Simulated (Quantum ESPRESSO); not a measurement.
**Mn3Sb with spin–orbit coupling along several axes**

Wanted: the anisotropy energy of Mn3Sb and its cost.

Calculated with Quantum ESPRESSO 7.5; PBE; plane waves with PseudoDojo 0.4.1 SR PBE standard potentials, then spin–orbit coupling on the fully relativistic files of the same set.

This is a report of a sequence of runs, with most program output left out.

## (1) The structure

It takes space group Pm-3m (No. 221, cubic). The conventional cell has a = 4.002 Å, b = 4.002 Å, c = 4.002 Å, α = 90.00°, β = 90.00°, γ = 90.00°. Mn has 4 Sb at 2.83 Å and 8 Mn at 2.83 Å nearest. Sb has 12 Mn at 2.83 Å nearest. Farther neighbours are not listed.

The cell comes from the Crystallography Open Database.

## (2) Collinear run on scalar-relativistic files

pw.in

```
&CONTROL
  calculation = 'scf'
  prefix = 'pwscf'
  outdir = './tmp'
  pseudo_dir = './pseudo'
  disk_io = 'low'
/
&SYSTEM
  ibrav = 0
  celldm(1) = 8
  nat = 4
  ntyp = 2
  ecutwfc = 72
  nbnd = 45
  occupations = 'smearing'
  smearing = 'fd'
  degauss = 0.00367493
  nspin = 2
  starting_magnetization(1) = 0.2333
  starting_magnetization(2) = 0
/
&ELECTRONS
  conv_thr = 8d-11
  electron_maxstep = 150
  mixing_beta = 0.3
/
ATOMIC_SPECIES
Mn     54.9380 Mn.upf
Sb    121.7600 Sb.upf
CELL_PARAMETERS alat
   0.9452646291144    0.0000000000000    0.0000000000000
   0.0000000000000    0.9452646291144    0.0000000000000
   0.0000000000000    0.0000000000000    0.9452646291144
ATOMIC_POSITIONS crystal
Mn      0.0000000000    0.5000000000    0.5000000000
Mn      0.5000000000    0.0000000000    0.5000000000
Mn      0.5000000000    0.5000000000    0.0000000000
Sb      0.0000000000    0.0000000000    0.0000000000
K_POINTS automatic
8 8 8 0 0 0
```

The run is started by

```bash
OMP_NUM_THREADS=1 mpirun -n 4 pw.x -nk 4 -in pw.in > pw.out
```

The job ended after 1.7 min (4 MPI ranks of Arm Neoverse V1, shared host; peak memory 0.55 GiB).

Spin moment in the atom's sphere by atom:

```
atom  spin moment in the atom's sphere (μB)
 Mn1                                   3.09
 Mn2                                   3.09
 Mn3                                   3.09
 Sb4                                  -0.15
```

Numbers from this step:

```
smearing term TS       : 0.04461 eV
magnetization          : 9.15 μB
absolute magnetization : 9.707 μB
final state            : ferromagnetic
```

## (3) One pass along [001] on 10×10×10

Each pass runs in a folder of its own that holds a copy of a collinear save from that input. The collinear spin density is turned to the axis, and its potential is diagonalised once with spin–orbit coupling on fully relativistic PseudoDojo files; the sums over occupied states, with the smearing term, are then compared.

pass.in

```
&CONTROL
  calculation = 'nscf'
  prefix = 'pwscf'
  outdir = './tmp'
  pseudo_dir = './pseudo_fr'
  disk_io = 'nowf'
/
&SYSTEM
  ibrav = 0
  celldm(1) = 8
  nat = 4
  ntyp = 2
  ecutwfc = 72
  nbnd = 78
  occupations = 'smearing'
  smearing = 'fd'
  degauss = 0.00367493
  noncolin = .true.
  lspinorb = .true.
  lforcet = .true.
  starting_magnetization(1) = 0.2333
  angle1(1) = 0
  angle2(1) = 0
  starting_magnetization(2) = 0
  angle1(2) = 0
  angle2(2) = 0
/
&ELECTRONS
  conv_thr = 8d-11
  electron_maxstep = 150
  mixing_beta = 0.3
  startingpot = 'file'
  startingwfc = 'random'
  diago_thr_init = 1d-09
  diago_full_acc = .true.
/
ATOMIC_SPECIES
Mn     54.9380 Mn.upf
Sb    121.7600 Sb.upf
CELL_PARAMETERS alat
   0.9452646291144    0.0000000000000    0.0000000000000
   0.0000000000000    0.9452646291144    0.0000000000000
   0.0000000000000    0.0000000000000    0.9452646291144
ATOMIC_POSITIONS crystal
Mn      0.0000000000    0.5000000000    0.5000000000
Mn      0.5000000000    0.0000000000    0.5000000000
Mn      0.5000000000    0.5000000000    0.0000000000
Sb      0.0000000000    0.0000000000    0.0000000000
K_POINTS automatic
10 10 10 0 0 0
```

The run is started by

```bash
OMP_NUM_THREADS=1 mpirun -n 4 pw.x -nk 4 -in pass.in > pass.out
```

Elapsed: 8.3 min, on 4 MPI ranks; peak memory 0.5 GiB.

The run ended with an error.

## (4) One pass along [001] on 10×10×10

pass.in, as its differences from that of step 3:

```diff
@@ -32,5 +32,6 @@
   startingpot = 'file'
-  startingwfc = 'random'
+  startingwfc = 'atomic+random'
   diago_thr_init = 1d-09
   diago_full_acc = .true.
+  diagonalization = 'cg'
 /
```

Elapsed: 17 min, on 4 MPI ranks; peak memory 0.41 GiB.

## (5) One pass along [111] on 10×10×10

pass.in, as its differences from that of step 4:

```diff
@@ -21,7 +21,7 @@
   starting_magnetization(1) = 0.2333
-  angle1(1) = 0
-  angle2(1) = 0
+  angle1(1) = 54.7356
+  angle2(1) = 45
   starting_magnetization(2) = 0
-  angle1(2) = 0
-  angle2(2) = 0
+  angle1(2) = 54.7356
+  angle2(2) = 45
 /
@@ -32,6 +32,5 @@
   startingpot = 'file'
-  startingwfc = 'atomic+random'
+  startingwfc = 'random'
   diago_thr_init = 1d-09
   diago_full_acc = .true.
-  diagonalization = 'cg'
 /
```

Wall time 10 min (4 MPI ranks); peak memory 0.5 GiB; 41 min of CPU time.

## (6) One pass along [110] on 10×10×10

pass.in, as its differences from that of step 5:

```diff
@@ -21,6 +21,6 @@
   starting_magnetization(1) = 0.2333
-  angle1(1) = 54.7356
+  angle1(1) = 90
   angle2(1) = 45
   starting_magnetization(2) = 0
-  angle1(2) = 54.7356
+  angle1(2) = 90
   angle2(2) = 45
```

Wall time 15 min (4 MPI ranks); peak memory 0.5 GiB.

The run ended with an error.

## (7) One pass along [110] on 10×10×10

pass.in, as its differences from that of step 6:

```diff
@@ -32,5 +32,6 @@
   startingpot = 'file'
-  startingwfc = 'random'
+  startingwfc = 'atomic+random'
   diago_thr_init = 1d-09
   diago_full_acc = .true.
+  diagonalization = 'cg'
 /
```

It took 24 min on 4 MPI ranks; peak memory 0.41 GiB.

## (8) The smearing term

The sum of energies times occupations is what pw.x prints as eband (for fewer than 100 k points). With Fermi–Dirac smearing the quantity to compare holds −TS as well, computed here from the energies and weights in the run's XML file (meV a cell, from the first axis, mesh 10×10×10):

```csv
axis,plain sum,−TS,free energy
[001],0.0000,0.0000,0.0000
[111],-0.0085,0.0049,-0.0036
[110],-0.0063,0.0037,-0.0027
```

## (9) Side by side

A pass yields neither state nor moment: for the force theorem these columns are the collinear run's. Anisotropy, by row:

| way | mesh | axis | state | energy less the first axis' (meV a primitive cell) | largest spin moment (μB) | CPU time (s) |
| --- | --- | --- | --- | --- | --- | --- |
| force theorem | 10x10x10 | [001] | ferromagnetic | 0 | 3.089 | 3966 |
| force theorem | 10x10x10 | [111] | ferromagnetic | -0.003642 | 3.089 | 2469 |
| force theorem | 10x10x10 | [110] | ferromagnetic | -0.002659 | 3.089 | 5729 |

## (10) Results

- state: ferromagnetic
- largest spin moment: 3.09 μB
- easy axis of those tried, on this mesh: not resolved
- energy along [111] less [001] (force theorem): -0.00364 meV a primitive cell, -0.0091 MJ/m³

**Reading.** On 10×10×10, leaving out the smearing term would shift a difference by 0.0049 meV, against 0.0036 meV for the largest. Differences this small usually change with the mesh, so the easy axis is taken as not resolved. One mesh cannot show that the size is converged, and with itinerant moments even the sign can change with the mesh. Shape anisotropy is not included. The moments were started parallel in the primitive cell; if the crystal orders otherwise, its anisotropy is another. 2 runs with spin–orbit coupling did not finish. The cutoff lies under the 96 Ry that these files are usually run at.

[Logs and program files are shortened in this print: banners, set-up blocks, solver, clock and traceback lines can be left out without a mark of their own.]

[Logs are printed without paths, hosts, clocks, repeated set-up lines and the standing remarks that a program may print on its own settings, such as how far it seeks lower states.]

[Hosts, paths, dates, database ids (printed as entryN), source tags and the programs' standing remarks are cut or masked in the printed files.]

[Where a cell is said to come from a database of computed structures, the database is the Materials Project.]
